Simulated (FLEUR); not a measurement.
# Cu/1 ML Fe on Cu(001), 2 substrate layers: which magnetic order is lowest, part 2 of 3

Wanted: the moments of Cu/1 ML Fe on Cu(001), 2 substrate layers and the energy of each order that was tried.

FLEUR MaX-R8.1; PBEsol; all-electron FLAPW film, Dirac cores, scalar-relativistic bands.

So far, largest spin moment in the muffin-tin sphere (μB): step 2 (run 1 (ferro +)) 2.62.

### Step 3. Start 2: antiferro q=(1/2,1/2,0) +-

An opposed order shows whether neighbours prefer unlike signs.

The cell is doubled to 8 atoms to hold this order. The mesh is halved along the doubled vector, so that both cells sample the same points. The k list default-1 (kpts.xml, not shown) is a Γ-centred 5×10×1 mesh.

inp.xml

```
<?xml version="1.0" encoding="UTF-8" standalone="no"?>
<fleurInput fleurInputVersion="0.39">
   <comment>
      FeCu3
   </comment>
   <calculationSetup>
      <cutoffs Kmax="3.6" Gmax="10.8" GmaxXC="10.8" numbands="0"/>
      <scfLoop itmax="120" minDistance="0.00002" maxIterBroyd="15" imix="Anderson" alpha="0.03" precondParam="0.0" spinf="2.0" sdNocoIR="T"/>
      <coreElectrons ctail="T" frcor="F" kcrel="0" coretail_lmax="0"/>
      <xcFunctional name="PBEs" relativisticCorrections="F"/>
      <magnetism jspins="2"/>
      <soc l_soc="F" theta="0.0" phi="0.0" spav="F"/>
      <expertModes spex="0" secvar="F"/>
      <geometryOptimization l_f="F" forcealpha="1.0" forcemix="BFGS" epsdisp="0.00001" epsforce="0.00001"/>
      <ldaU l_linMix="F" mixParam="0.05" spinf="1.0"/>
   </calculationSetup>
   <cell>
      <bzIntegration valenceElectrons="98.0" mode="hist" fermiSmearingEnergy="0.00183747">
         <kPointListSelection listName="default-1"/>
         <xi:include xmlns:xi="http://www.w3.org/2001/XInclude" href="kpts.xml"> </xi:include>
      </bzIntegration>
      <xi:include xmlns:xi="http://www.w3.org/2001/XInclude" href="sym.xml"> </xi:include>
      <filmLattice scale="1.0" dVac="15.51" dTilda="18.01">
         <bravaisMatrixFilm>
            <row-1>    9.6610018243347966     0.0000000000000000</row-1>
            <row-2>    4.8305009121673983     4.8305009121673983</row-2>
         </bravaisMatrixFilm>
         <vacuumEnergyParameters vacuum="1" spinUp="-.25" spinDown="-.25"/>
         <vacuumEnergyParameters vacuum="2" spinUp="-.25" spinDown="-.25"/>
      </filmLattice>
   </cell>
   <atomSpecies>
      <species name="Copper (Cu)" element="Cu" atomicNumber="29">
         <mtSphere radius="2.28" gridPoints="753" logIncrement="0.016"/>
         <atomicCutoffs lmax="8" lnonsphr="6"/>
         <electronConfig flipSpins="F">
            <coreConfig>(1s1/2) (2s1/2) (2p1/2) (2p3/2) (3s1/2) (3p1/2) (3p3/2)</coreConfig>
            <valenceConfig>(4s1/2) (3d3/2) (3d5/2)</valenceConfig>
            <stateOccupation state="(4s1/2)" spinUp="0.500000" spinDown="0.500000"/>
         </electronConfig>
         <energyParameters s="4" p="4" d="3" f="4"/>
      </species>
      <species name="Iron (Fe) 2.801" element="Fe" atomicNumber="26">
         <mtSphere radius="2.28" gridPoints="753" logIncrement="0.016"/>
         <atomicCutoffs lmax="8" lnonsphr="6"/>
         <electronConfig flipSpins="F">
            <coreConfig>(1s1/2) (2s1/2) (2p1/2) (2p3/2)</coreConfig>
            <valenceConfig>(3s1/2) (3p1/2) (3p3/2) (4s1/2) (3d3/2) (3d5/2)</valenceConfig>
            <stateOccupation state="(3d3/2)" spinUp="1.4005" spinDown="0.9995"/>
            <stateOccupation state="(3d5/2)" spinUp="3.0" spinDown="0.6"/>
         </electronConfig>
         <energyParameters s="4" p="4" d="3" f="4"/>
         <lo type="SCLO" l="0" n="3" eDeriv="0"/>
         <lo type="SCLO" l="1" n="3" eDeriv="0"/>
      </species>
      <species name="Iron (Fe) -2.801" element="Fe" atomicNumber="26">
         <mtSphere radius="2.28" gridPoints="753" logIncrement="0.016"/>
         <atomicCutoffs lmax="8" lnonsphr="6"/>
         <electronConfig flipSpins="F">
            <coreConfig>(1s1/2) (2s1/2) (2p1/2) (2p3/2)</coreConfig>
            <valenceConfig>(3s1/2) (3p1/2) (3p3/2) (4s1/2) (3d3/2) (3d5/2)</valenceConfig>
            <stateOccupation state="(3d3/2)" spinUp="0.9995" spinDown="1.4005"/>
            <stateOccupation state="(3d5/2)" spinUp="0.6" spinDown="3.0"/>
         </electronConfig>
         <energyParameters s="4" p="4" d="3" f="4"/>
         <lo type="SCLO" l="0" n="3" eDeriv="0"/>
         <lo type="SCLO" l="1" n="3" eDeriv="0"/>
      </species>
   </atomSpecies>
   <atomGroups>
      <atomGroup species="Copper (Cu)">
         <filmPos label="                   1">.0000000000 .0000000000 -5.0750017578</filmPos>
         <force calculate="T" relaxXYZ="TTT"/>
      </atomGroup>
      <atomGroup species="Copper (Cu)">
         <filmPos label="                   2">1.000/2.000 .0000000000 -5.0750017578</filmPos>
         <force calculate="T" relaxXYZ="TTT"/>
      </atomGroup>
      <atomGroup species="Copper (Cu)">
         <filmPos label="                   3">.0000000000 1.000/2.000 -1.6593196287</filmPos>
         <filmPos label="                   4">1.000/2.000 1.000/2.000 -1.6593196287</filmPos>
         <force calculate="T" relaxXYZ="TTT"/>
      </atomGroup>
      <atomGroup species="Iron (Fe) 2.801">
         <filmPos label="                   5">.0000000000 .0000000000 1.7078227615</filmPos>
         <force calculate="T" relaxXYZ="TTT"/>
      </atomGroup>
      <atomGroup species="Iron (Fe) -2.801">
         <filmPos label="                   6">1.000/2.000 .0000000000 1.7078227615</filmPos>
         <force calculate="T" relaxXYZ="TTT"/>
      </atomGroup>
      <atomGroup species="Copper (Cu)">
         <filmPos label="                   7">.0000000000 1.000/2.000 5.0750017578</filmPos>
         <filmPos label="                   8">1.000/2.000 1.000/2.000 5.0750017578</filmPos>
         <force calculate="T" relaxXYZ="TTT"/>
      </atomGroup>
   </atomGroups>
   <output dos="F" band="F" slice="F">
      <bandDOS minEnergy="-.5*Htr" maxEnergy="0.5*Htr" sigma="0.015" storeEVData="T"/>
      <plotting iplot="0" polar="F">
         <plot TwoD="T" vec1="  1.0  0.0  0.0" vec2="  0.0  1.0  0.0" vec3="  0.0  0.0  1.0" zero="  0.0  0.0 -0.5" file="plot"/>
      </plotting>
      <moessbauerParams electricFieldGradient="F" isomerShift="F" coreHyperfine="F" valenceHyperfine="F"/>
   </output>
</fleurInput>
```

crystal.txt

```
FeCu3
&input film=T cartesian=F /
5.11238200000  0.00000000000  0.00000000000
2.55619100000  2.55619100000  0.00000000000
0.00000000000  0.00000000000  1.00000000000
1.8897261246
1.0 1.0 1.0

8
29 0.00000000000  0.00000000000  -5.07500175775
29 0.50000000000  0.00000000000  -5.07500175775
29 0.00000000000  0.50000000000  -1.65931962865
29 0.50000000000  0.50000000000  -1.65931962865
26 0.00000000000  0.00000000000  1.70782276148 : 2.801
26 0.50000000000  0.00000000000  1.70782276148 : -2.801
29 0.00000000000  0.50000000000  5.07500175775
29 0.50000000000  0.50000000000  5.07500175775

&kpt div1=5 div2=10 div3=1 gamma=T /
```

Launch:

```bash
> OMP_NUM_THREADS=1 inpgen -f crystal.txt > inpgen.log  # inp.xml is then edited as shown
> OMP_NUM_THREADS=1 mpirun -n 4 fleur_MPI > fleur.log
```

The log of the run:

```text
[banner, memory and clock lines left out]
Welcome to FLEUR        (www.flapw.de)
      MaX-Release 8.1          (www.max-centre.eu)

 ========== k-point set info ==========
 Selected k-point list: default-1
 k-point list type: mesh
 0 x 0 x 0
 Number of k points: 20

 ------------Calculation Setup---------------------------
 Number of PE/node        :            4
 Number of OMP-threads    :            1
 k-points in parallel     :            4
 pe's per k-point         :            1
 No of k-point loops      :            5
 Eigenvalue solver        :       lapack
 Number of basis functions:          730
 Approximate size of matrices (H+S) per k-point:         0.016 GB
 Iteration:     1   Distance:      95.06388806 me/bohr^3
 Iteration:     2   Distance:     117.84054821 me/bohr^3
 Iteration:     3   Distance:      32.40448727 me/bohr^3
 Iteration:     4   Distance:      23.14918775 me/bohr^3
 Iteration:     5   Distance:      12.32308556 me/bohr^3
 Iteration:     6   Distance:      11.67902409 me/bohr^3
 Iteration:     7   Distance:       9.50644932 me/bohr^3
 Iteration:     8   Distance:       7.29014797 me/bohr^3
 Iteration:     9   Distance:       7.98292177 me/bohr^3
 Iteration:    10   Distance:       2.51039695 me/bohr^3
[... 31 iterations left out ...]
 Iteration:    42   Distance:       0.00028081 me/bohr^3
 Iteration:    43   Distance:       0.00013803 me/bohr^3
 Iteration:    44   Distance:       0.00010386 me/bohr^3
 Iteration:    45   Distance:       0.00008947 me/bohr^3
 Iteration:    46   Distance:       0.00008560 me/bohr^3
 Iteration:    47   Distance:       0.00008023 me/bohr^3
 Iteration:    48   Distance:       0.00005015 me/bohr^3
 Iteration:    49   Distance:       0.00005399 me/bohr^3
 Iteration:    50   Distance:       0.00004610 me/bohr^3
 Iteration:    51   Distance:       0.00001758 me/bohr^3

 ********************************************************************
 Run finished successfully
 Stop message:
   all done
 ********************************************************************

--- out.xml (last complete iteration) ---
<iteration numberForCurrentRun="   51" overallNumber="   51">
         [... left out ...]
         <bandgap value="0.0334852060" units="eV"/>
         <sumValenceSingleParticleEnergies value="-61.7990221724" units="Htr"/>
         <FermiEnergy value="-0.1773329928" units="Htr"/>
         <valenceDensity>
            <mtCharges spin="1">
               <mtCharge atomType="1" total="4.9728805" s="0.2263637" p="0.1274741" d="4.6114797" f="0.0057504"/>
               <mtCharge atomType="2" total="4.9527591" s="0.2161627" p="0.1273174" d="4.6016739" f="0.0058024"/>
               <mtCharge atomType="3" total="5.0361520" s="0.2381729" p="0.2049604" d="4.5801804" f="0.0099256"/>
               <mtCharge atomType="4" total="8.5762460" s="1.1990159" p="3.1885329" d="4.1748799" f="0.0108816"/>
               <mtCharge atomType="5" total="6.1842210" s="1.1655811" p="3.1576296" d="1.8461030" f="0.0115006"/>
               <mtCharge atomType="6" total="4.9793764" s="0.2307067" p="0.1496916" d="4.5904853" f="0.0064670"/>
            </mtCharges>
            <mtCharges spin="2">
               <mtCharge atomType="1" total="4.9527591" s="0.2161627" p="0.1273175" d="4.6016739" f="0.0058024"/>
               <mtCharge atomType="2" total="4.9728805" s="0.2263637" p="0.1274742" d="4.6114795" f="0.0057504"/>
               <mtCharge atomType="3" total="5.0361520" s="0.2381729" p="0.2049604" d="4.5801803" f="0.0099256"/>
               <mtCharge atomType="4" total="6.1842209" s="1.1655811" p="3.1576296" d="1.8461029" f="0.0115006"/>
               <mtCharge atomType="5" total="8.5762460" s="1.1990159" p="3.1885329" d="4.1748800" f="0.0108816"/>
               <mtCharge atomType="6" total="4.9793763" s="0.2307066" p="0.1496915" d="4.5904854" f="0.0064670"/>
            </mtCharges>
            <spinDependentCharge spin="1" total="49.0000004" interstitial="4.1085658" mtSpheres="44.7171633" vacuum1="0.0883252" vacuum2="0.0859461"/>
            <spinDependentCharge spin="2" total="49.0000001" interstitial="4.1085656" mtSpheres="44.7171632" vacuum1="0.0883252" vacuum2="0.0859461"/>
            <totalCharge value="98.0000004435"/>
         </valenceDensity>
         [... left out ...]
         <magneticMomentsInMTSpheres units="muBohr">
            <globalMagMoment atomType="1" vec="0.00000   0.00000   0.02012"/>
            <localMagMoment atomType="1" vec="0.00000   0.00000   0.02012"/>
            <globalMagMoment atomType="2" vec="0.00000   0.00000  -0.02012"/>
            <localMagMoment atomType="2" vec="0.00000   0.00000  -0.02012"/>
            <globalMagMoment atomType="3" vec="0.00000   0.00000   0.00000"/>
            <localMagMoment atomType="3" vec="0.00000   0.00000   0.00000"/>
            <globalMagMoment atomType="4" vec="0.00000   0.00000   2.39203"/>
            <localMagMoment atomType="4" vec="0.00000   0.00000   2.39203"/>
            <globalMagMoment atomType="5" vec="0.00000   0.00000  -2.39202"/>
            <localMagMoment atomType="5" vec="0.00000   0.00000  -2.39202"/>
            <globalMagMoment atomType="6" vec="0.00000   0.00000   0.00000"/>
            <localMagMoment atomType="6" vec="0.00000   0.00000   0.00000"/>
         </magneticMomentsInMTSpheres>
         [... left out ...]
         <totalEnergy value="   -12465.3051163477" units="Htr">
            <sumOfEigenvalues value="    -7251.1698536317">
               <coreElectrons value="-7189.3708314592"/>
               <valenceElectrons value="-61.7990221724"/>
            </sumOfEigenvalues>
            <densityCoulombPotentialIntegral value="-19256.4884341685"/>
            <densityEffectivePotentialIntegral value="-19920.8350552313"/>
            <chargeDenXCDenIntegral value="-506.9020122164"/>
            <FockExchangeEnergyValence value="0.0000000000"/>
            <FockExchangeEnergyCore value="0.0000000000"/>
         [... left out ...]
            <tkbTimesEntropy value="0.0023288196"/>
            <freeEnergy value="-12465.3074451674"/>
            <extrapolationTo0K value="-12465.3062807575"/>
         </totalEnergy>
         <densityConvergence units="me/bohr^3">
            <chargeDensity spin="1" distance="0.0000095432"/>
            <chargeDensity spin="2" distance="0.0000096531"/>
            <overallChargeDensity distance="0.0000175790"/>
            <spinDensity distance="0.0000077132"/>
         </densityConvergence>
      </iteration>
```

The job ended after 6.9 min (4 MPI ranks of Arm Neoverse V1, shared host; peak memory 0.64 GiB; 27 min of CPU time).

Spin moment in the muffin-tin sphere by atom:

```
atom  spin moment in the muffin-tin sphere (μB)
 Cu1                                       0.02
 Cu2                                      -0.02
 Cu3                                       0.00
 Cu4                                       0.00
 Fe5                                       2.39
 Fe6                                      -2.39
 Cu7                                       0.00
 Cu8                                       0.00
```

Numbers from this step:

```yaml
free_energy: -339198.2956 eV
program_s_band_gap_on_this_mesh_in_a_metal_only_a_level_spacing: 0.03349 eV
magnetization: 0 μB
final_state: antiferromagnetic
```

It lies 367 meV a seeded atom over the first start, and its largest moment is 2.39 μB against 2.62 μB.

### Step 4. Start 3: antiferro q=(0,1/2,0) +-

Another pattern of signs weighs the neighbour shells otherwise.

The cell is doubled to 8 atoms to hold this order. The mesh is halved along the doubled vector, so that both cells sample the same points. The k list default-1 (kpts.xml, not shown) is a Γ-centred 10×5×1 mesh.

inp.xml: that of step 3 with these lines changed.

```diff
@@ -24,4 +24,4 @@
          <bravaisMatrixFilm>
-            <row-1>    9.6610018243347966     0.0000000000000000</row-1>
-            <row-2>    4.8305009121673983     4.8305009121673983</row-2>
+            <row-1>    4.8305009121673983     0.0000000000000000</row-1>
+            <row-2>    0.0000000000000000     9.6610018243347966</row-2>
          </bravaisMatrixFilm>
@@ -75,3 +75,3 @@
       <atomGroup species="Copper (Cu)">
-         <filmPos label="                   2">1.000/2.000 .0000000000 -5.0750017578</filmPos>
+         <filmPos label="                   2">.0000000000 1.000/2.000 -5.0750017578</filmPos>
          <force calculate="T" relaxXYZ="TTT"/>
@@ -79,4 +79,4 @@
       <atomGroup species="Copper (Cu)">
-         <filmPos label="                   3">.0000000000 1.000/2.000 -1.6593196287</filmPos>
-         <filmPos label="                   4">1.000/2.000 1.000/2.000 -1.6593196287</filmPos>
+         <filmPos label="                   3">1.000/2.000 1.000/4.000 -1.6593196287</filmPos>
+         <filmPos label="                   4">1.000/2.000 -1.000/4.000 -1.6593196287</filmPos>
          <force calculate="T" relaxXYZ="TTT"/>
@@ -88,3 +88,3 @@
       <atomGroup species="Iron (Fe) -2.801">
-         <filmPos label="                   6">1.000/2.000 .0000000000 1.7078227615</filmPos>
+         <filmPos label="                   6">.0000000000 1.000/2.000 1.7078227615</filmPos>
          <force calculate="T" relaxXYZ="TTT"/>
@@ -92,4 +92,4 @@
       <atomGroup species="Copper (Cu)">
-         <filmPos label="                   7">.0000000000 1.000/2.000 5.0750017578</filmPos>
-         <filmPos label="                   8">1.000/2.000 1.000/2.000 5.0750017578</filmPos>
+         <filmPos label="                   7">1.000/2.000 1.000/4.000 5.0750017578</filmPos>
+         <filmPos label="                   8">1.000/2.000 -1.000/4.000 5.0750017578</filmPos>
          <force calculate="T" relaxXYZ="TTT"/>
```

crystal.txt

```
FeCu3
&input film=T cartesian=F /
2.55619100000  0.00000000000  0.00000000000
0.00000000000  5.11238200000  0.00000000000
0.00000000000  0.00000000000  1.00000000000
1.8897261246
1.0 1.0 1.0

8
29 0.00000000000  0.00000000000  -5.07500175775
29 0.00000000000  0.50000000000  -5.07500175775
29 0.50000000000  0.25000000000  -1.65931962865
29 0.50000000000  0.75000000000  -1.65931962865
26 0.00000000000  0.00000000000  1.70782276148 : 2.801
26 0.00000000000  0.50000000000  1.70782276148 : -2.801
29 0.50000000000  0.25000000000  5.07500175775
29 0.50000000000  0.75000000000  5.07500175775

&kpt div1=10 div2=5 div3=1 gamma=T /
```

The log of the run:

```text
[banner, memory and clock lines left out]
Welcome to FLEUR        (www.flapw.de)
      MaX-Release 8.1          (www.max-centre.eu)

 ========== k-point set info ==========
 Selected k-point list: default-1
 k-point list type: mesh
 0 x 0 x 0
 Number of k points: 20

 [... set-up left out ...]
 Iteration:     1   Distance:      95.12519760 me/bohr^3
 Iteration:     2   Distance:     116.76764203 me/bohr^3
 Iteration:     3   Distance:      31.79168457 me/bohr^3
 Iteration:     4   Distance:      22.47892724 me/bohr^3
 Iteration:     5   Distance:      12.01209971 me/bohr^3
[...]
<sumOfEigenvalues value="    -7247.3339050691">
               <coreElectrons value="-7187.1957420695"/>
               <valenceElectrons value="-60.1381629996"/>
            </sumOfEigenvalues>
         [... left out ...]
            <freeEnergy value="-12465.3180448445"/>
            <extrapolationTo0K value="-12465.3166966882"/>
         </totalEnergy>
         <densityConvergence units="me/bohr^3">
            <chargeDensity spin="1" distance="0.0000118869"/>
            <chargeDensity spin="2" distance="0.0000120334"/>
            <overallChargeDensity distance="0.0000171010"/>
            <spinDensity distance="0.0000167259"/>
         </densityConvergence>
      </iteration>
```

The job ended after 6.7 min (4 MPI ranks; peak memory 0.65 GiB; 27 min of CPU time).

Spin moment in the muffin-tin sphere by atom:

```
atom  spin moment in the muffin-tin sphere (μB)
 Cu1                                       0.00
 Cu2                                       0.00
 Cu3                                       0.00
 Cu4                                       0.00
 Fe5                                       2.50
 Fe6                                      -2.50
 Cu7                                       0.00
 Cu8                                       0.00
```

This step gave:

| Quantity | Value |
| --- | --- |
| free energy | -339198.5840 eV |
| program's band gap on this mesh (in a metal only a level spacing) | 0.01281 eV |
| magnetization | 0 μB |
| final state | antiferromagnetic |

It lies 223 meV a seeded atom over the first start, and its largest moment is 2.50 μB against 2.62 μB.

[end of part 2 of 3]

[Logs and program files are shortened in this print: banners, set-up blocks, solver, clock and traceback lines can be left out without a mark of their own.]

[Logs are printed without paths, hosts, clocks, repeated set-up lines and the standing remarks that a program may print on its own settings, such as how far it seeks lower states.]

[Hosts, paths, dates, database ids (printed as entryN), source tags and the programs' standing remarks are cut or masked in the printed files.]

[Where a cell is said to come from a database of computed structures, the database is the Materials Project.]
